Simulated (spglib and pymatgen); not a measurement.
## Nd2Zn15Ge2 in R-3m

```cif
data_Ge6Nd6Zn45
_chemical_formula_sum 'Nd6 Zn45 Ge6'
_space_group_name_H-M_alt 'R-3m :H'
_space_group_IT_number 166
_space_group_name_Hall '-R 3 2"'
_cell_length_a 9.31092
_cell_length_b 9.31092
_cell_length_c 12.96955
_cell_angle_alpha 90.000
_cell_angle_beta 90.000
_cell_angle_gamma 120.000
loop_
_atom_site_label
_atom_site_type_symbol
_atom_site_symmetry_multiplicity
_atom_site_Wyckoff_symbol
_atom_site_fract_x
_atom_site_fract_y
_atom_site_fract_z
_atom_site_occupancy
Nd1 Nd 6 c 0.00000 0.00000 0.33357 1
Zn1 Zn 9 d 0.50000 0.50000 0.50000 1
Zn2 Zn 18 f 0.00000 0.30883 0.00000 1
Zn3 Zn 18 h 0.01475 0.50738 0.15579 1
Ge1 Ge 6 c 0.00000 0.00000 0.09913 1
```

Problem. How many optical modes are there at Γ, of which symmetry, and which show in IR and Raman spectra?

Solution. Point group -3m, 19 atoms in the primitive cell, 57 modes. Γ = 5A1g + 3A2g + 8Eg + 3A1u + 8A2u + 11Eu. Acoustic: A2u + Eu. IR active: 7A2u + 10Eu. Raman active: 5A1g + 8Eg. Silent: 3A2g + 3A1u. (Labels as in phonopy's character tables, standard setting.)

Structure: Materials Project mp-542178, relaxed with DFT. (spglib and pymatgen; tolerance 0.01 Å.)
